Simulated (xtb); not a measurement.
C$_{4}$H$_{8}$O$_{2}$, charge +1, doublet, from a rough starting geometry (a state made from the parent by changing its charge; the spin is typed, not shown lowest); GFN2-xTB in xtb.

xtb was given this input:
```
$ xtb mol.xyz --gfn 2 --chrg 1 --uhf 1 --opt vtight --json

# file mol.xyz
14

C      2.02059416    -0.56895832     0.13995814
C      1.18607319     0.71685525    -0.18815157
O     -0.14277241     0.34750470    -0.67500118
C     -1.00603186     0.18459951     0.35418948
C     -2.37591089    -0.17467754    -0.26297589
O     -0.82754318     0.24746937     1.49390488
H      1.49921407    -1.14353627     0.96670354
H      2.02125887    -1.21632248    -0.72525006
H      2.96457678    -0.36562899     0.41875737
H      1.09600940     1.28794340     0.68931982
H      1.66437380     1.25942650    -0.99930912
H     -3.10885250    -0.29270840     0.52100867
H     -2.27400085    -1.10118334    -0.83891223
H     -2.71136688     0.65913452    -0.91435409
```

What the program printed (banner, timings and long lists left out):

```
   ID    Z sym.   atoms
    1    6 C      1, 2, 4, 5
    2    8 O      3, 6
    3    1 H      7-14

           -------------------------------------------------
          |                Calculation Setup                |
           -------------------------------------------------

           -------------------------------------------------
          |                 G F N 2 - x T B                 |
           -------------------------------------------------

          ...................................................
          :                      SETUP                      :
          :.................................................:
          :  # basis functions                  32          :
          :  # atomic orbitals                  32          :
          :  # shells                           20          :
          :  # electrons                        35          :
          :  max. iterations                   250          :
          :  Hamiltonian                  GFN2-xTB          :
          :  restarted?                      false          :
          :  GBSA solvation                  false          :
          :  PC potential                    false          :
          :  electronic temp.          300.0000000     K    :
          :  accuracy                    1.0000000          :
          :  -> integral cutoff          0.2500000E+02      :
          :  -> integral neglect         0.1000000E-07      :
          :  -> SCF convergence          0.1000000E-05 Eh   :
          :  -> wf. convergence          0.1000000E-03 e    :
          :  Broyden damping             0.4000000          :
          :  net charge                          1          :
          :  unpaired electrons                  1          :
          ...................................................

 iter      E             dE          RMSdq      gap      omega  full diag
   1    -20.4123454 -0.204123E+02  0.418E+00    6.23       0.0  T
   2    -20.3831171  0.292283E-01  0.315E+00    4.47       1.0  T
   3    -20.4355373 -0.524202E-01  0.234E+00    5.38       1.0  T
   4    -20.4742316 -0.386943E-01  0.922E-01    5.42       1.0  T
   5    -20.4778928 -0.366117E-02  0.495E-01    5.24       1.0  T
   6    -20.4704689  0.742388E-02  0.785E-01    5.30       1.0  T
   7    -20.4794623 -0.899340E-02  0.327E-01    5.26       1.0  T
   8    -20.4813116 -0.184930E-02  0.738E-02    5.27       1.0  T
   9    -20.4813685 -0.568594E-04  0.299E-02    5.27       1.0  T
  10    -20.4813332  0.352760E-04  0.510E-02    5.27       1.0  T
  11    -20.4813762 -0.429716E-04  0.134E-02    5.27       2.0  T
  12    -20.4813788 -0.260543E-05  0.706E-03    5.27       3.8  T
  13    -20.4813796 -0.768337E-06  0.691E-04    5.27      38.7  T
  14    -20.4813796 -0.175447E-08  0.396E-04    5.27      67.5  T

   *** convergence criteria satisfied after 14 iterations ***

         :::::::::::::::::::::::::::::::::::::::::::::::::::::
         ::                     SUMMARY                     ::
         :::::::::::::::::::::::::::::::::::::::::::::::::::::
         :: total energy             -20.235552461555 Eh    ::
         :: gradient norm              0.166885726753 Eh/a0 ::
         :: HOMO-LUMO gap              5.271997991740 eV    ::
         ::.................................................::
         :: SCC energy               -20.481370989707 Eh    ::
         :: -> isotropic ES            0.118957942351 Eh    ::
         :: -> anisotropic ES         -0.006771097517 Eh    ::
         :: -> anisotropic XC          0.006929676579 Eh    ::
         :: -> dispersion             -0.005913753073 Eh    ::
         :: repulsion energy           0.245818528152 Eh    ::
         :: add. restraining           0.000000000000 Eh    ::
         :: total charge               1.000000000000 e     ::
         :::::::::::::::::::::::::::::::::::::::::::::::::::::

      -----------------------------------------------------------
     |                   =====================                   |
     |                        A N C O P T                        |
     |                   =====================                   |
     |               Approximate Normal Coordinate               |
     |                Rational Function Optimizer                |
      -----------------------------------------------------------
      -----------------------------------------------------------
     |                   =====================                   |
     |                        A N C O P T                        |
     |                   =====================                   |
     |               Approximate Normal Coordinate               |
     |                Rational Function Optimizer                |
      -----------------------------------------------------------

          ...................................................
          :                      SETUP                      :
          :.................................................:
          :   optimization level         verytight          :
          :   max. optcycles                   280          :
          :   ANC micro-cycles                  20          :
          :   degrees of freedom                36          :
          :.................................................:
          :   RF solver                   davidson          :
          :   write xtbopt.log                true          :
          :   linear?                        false          :
          :   energy convergence         0.1000000E-06 Eh   :
          :   grad. convergence          0.2000000E-03 Eh/α :
          :   maxmium RF displ.          1.0000000          :
          :   Hlow (freq-cutoff)         0.1000000E-01      :
          :   Hmax (freq-cutoff)         5.0000000          :
          :   S6 in model hess.         20.0000000          :
          ...................................................

generating ANC from exact Hessian ...
[...]
 * total energy  :   -20.2674089 Eh     change       -0.3340605E-05 Eh
 * total energy  :   -20.2674125 Eh     change       -0.3515633E-05 Eh
 * total energy  :   -20.2674139 Eh     change       -0.1432632E-05 Eh
 * total energy  :   -20.2674154 Eh     change       -0.1467354E-05 Eh
 * total energy  :   -20.2674165 Eh     change       -0.1120848E-05 Eh
 * total energy  :   -20.2674176 Eh     change       -0.1148079E-05 Eh
 * total energy  :   -20.2674193 Eh     change       -0.1718708E-05 Eh
 * total energy  :   -20.2674195 Eh     change       -0.1527771E-06 Eh
 * total energy  :   -20.2674201 Eh     change       -0.5622201E-06 Eh
 * total energy  :   -20.2674203 Eh     change       -0.2289805E-06 Eh
 * total energy  :   -20.2674205 Eh     change       -0.2053433E-06 Eh
 * total energy  :   -20.2674206 Eh     change       -0.7242892E-07 Eh
   *** GEOMETRY OPTIMIZATION CONVERGED AFTER 65 ITERATIONS ***
         :: total energy             -20.267420562829 Eh    ::
[...]
         :: total charge               1.000000000000 e     ::
         :::::::::::::::::::::::::::::::::::::::::::::::::::::

           -------------------------------------------------
          |                Property Printout                |
           -------------------------------------------------

    * Orbital Energies and Occupations

         #    Occupation            Energy/Eh            Energy/eV
      -------------------------------------------------------------
         1        2.0000           -0.9734546             -26.4890
       ...           ...                  ...                  ...
         6        2.0000           -0.8196138             -22.3028
         7        2.0000           -0.8083621             -21.9967
         8        2.0000           -0.7671174             -20.8743
         9        2.0000           -0.7641516             -20.7936
        10        2.0000           -0.7398614             -20.1327
        11        2.0000           -0.7216174             -19.6362
        12        2.0000           -0.6999316             -19.0461
        13        2.0000           -0.6927256             -18.8500
        14        2.0000           -0.6766935             -18.4138
        15        2.0000           -0.6689618             -18.2034
        16        2.0000           -0.6655488             -18.1105
        17        2.0000           -0.6506662             -17.7055
        18        1.0000           -0.6122614             -16.6605 (HOMO)
        19                         -0.4531001             -12.3295 (LUMO)
        20                         -0.2124815              -5.7819
        21                         -0.1007017              -2.7402
        22                         -0.0773185              -2.1039
        23                         -0.0495717              -1.3489
        24                         -0.0371590              -1.0111
        25                         -0.0209513              -0.5701
        26                         -0.0036350              -0.0989
        27                          0.0067288               0.1831
        28                          0.0268936               0.7318
        29                          0.0313914               0.8542
       ...                                ...                  ...
        32                          0.4051895              11.0258
      -------------------------------------------------------------
                  HL-Gap            0.1591613 Eh            4.3310 eV
             Fermi-level           -0.5820723 Eh          -15.8390 eV

     #   Z          covCN         q      C6AA      α(0)
     1   6 C        3.742    -0.124    22.949     6.834
     2   6 C        3.699     0.057    19.783     6.361
     3   8 O        1.704    -0.173    16.918     5.553
     4   6 C        2.715     0.385    20.490     7.410
     5   6 C        3.753    -0.147    23.398     6.898
     6   8 O        0.857    -0.249    18.885     5.826
     7   1 H        0.916     0.236     0.934     1.511
     8   1 H        0.924     0.136     1.491     1.910
     9   1 H        0.925     0.140     1.463     1.892
    10   1 H        0.923     0.124     1.584     1.968
    11   1 H        0.923     0.177     1.223     1.729
    12   1 H        0.924     0.153     1.373     1.832
    13   1 H        0.925     0.146     1.422     1.865
    14   1 H        0.925     0.141     1.455     1.887

 Mol. C6AA /au·bohr⁶  :       1317.221070
 Mol. C8AA /au·bohr⁸  :      28921.800610
 Mol. α(0) /au        :         53.476889

Wiberg/Mayer (AO) data.
largest (>0.10) Wiberg bond orders for each atom

 ---------------------------------------------------------------------------
     #   Z sym  total        # sym  WBO       # sym  WBO       # sym  WBO
 ---------------------------------------------------------------------------
     1   6 C    3.906 --     2 C    1.079     9 H    0.950     8 H    0.944
                             7 H    0.694     6 O    0.113
     2   6 C    3.908 --     1 C    1.079    10 H    0.937     3 O    0.927
                            11 H    0.864
     3   8 O    2.411 --     4 C    1.221     2 C    0.927     6 O    0.159
     4   6 C    3.905 --     6 O    1.642     3 O    1.221     5 C    0.941
     5   6 C    3.934 --    14 H    0.949    13 H    0.943     4 C    0.941
                            12 H    0.920
     6   8 O    2.278 --     4 C    1.642     7 H    0.167     3 O    0.159
                             1 C    0.113
     7   1 H    0.935 --     1 C    0.694     6 O    0.167
     8   1 H    0.981 --     1 C    0.944
     9   1 H    0.980 --     1 C    0.950
    10   1 H    0.985 --     2 C    0.937
    11   1 H    0.964 --     2 C    0.864
    12   1 H    0.977 --     5 C    0.920
    13   1 H    0.979 --     5 C    0.943
    14   1 H    0.980 --     5 C    0.949
 ---------------------------------------------------------------------------

Topologies differ in total number of bonds
Writing topology from bond orders to xtbtopo.mol

molecular dipole:
                 x           y           z       tot (Debye)
 q only:        0.358       0.242      -0.168
   full:        0.360       0.288      -0.166       1.247
molecular quadrupole (traceless):
                xx          xy          yy          xz          yz          zz
 q only:       15.218       0.642      -6.562       1.824       0.147      -8.656
  q+dip:       13.741       0.629      -6.212       1.113       1.566      -7.529
   full:       14.270       0.703      -6.398       1.141       1.754      -7.873

optimized geometry written to: xtbopt.xyz

           -------------------------------------------------
          | TOTAL ENERGY              -20.267420562829 Eh   |
          | GRADIENT NORM               0.000152357800 Eh/α |
          | HOMO-LUMO GAP               4.331000198313 eV   |
           -------------------------------------------------

normal termination of xtb
```
